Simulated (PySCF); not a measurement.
Job for PySCF: R-B3LYP/LANL2DZ on CuSb, 2S+1 = 1, a point of a bond scan (R = 2.421 Å).

```python
from pyscf import gto, scf, dft, mp
from pyscf.data.elements import chemcore

mol = gto.M(
    atom='''
    Cu    0.00000000    0.00000000    0.00000000
    Sb    0.00000000    0.00000000    2.42057700
    ''',
    basis='lanl2dz',
    ecp={'Cu': 'lanl2dz', 'Sb': 'lanl2dz'},
    charge=0, spin=0, verbose=3, max_memory=1800)
mf = dft.RKS(mol, xc='b3lyp')
mf.conv_tol = 1e-8
mf.max_cycle = 100
mf.kernel()
if not mf.converged:
    mf = mf.newton().run(mf.mo_coeff, mf.mo_occ)
```

Program output:

```
converged SCF energy = -201.506418507378
```

The calculation finished and met its thresholds.

Cost: very roughly 0.9 core-seconds.
